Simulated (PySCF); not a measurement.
Gas-phase reaction: CCl4 + C3H4 (cyclic) + C4H8 (cyclic) ⇌ 4 C2H3Cl

Computed with PySCF (xtb for GFN2) and rigid-rotor harmonic-oscillator thermochemistry at 1 bar. † marks an energy on the PBE0/def2-TZVP geometry and frequencies; other levels use their own. All species are closed-shell singlets. B3LYP is the form with VWN-RPA correlation.

```csv
level,"ΔH°(298 K), kJ"
B3LYP/def2-TZVP†,(withheld)
GFN2-xTB,-1
HF/def2-TZVP†,(withheld)
PBE/def2-SVP,-85
PBE0/def2-TZVP,-105
```

### Question
Fill in the missing entries.

### Answer

- B3LYP/def2-TZVP†, ΔH°(298 K), kJ: -181
- HF/def2-TZVP†, ΔH°(298 K), kJ: -207
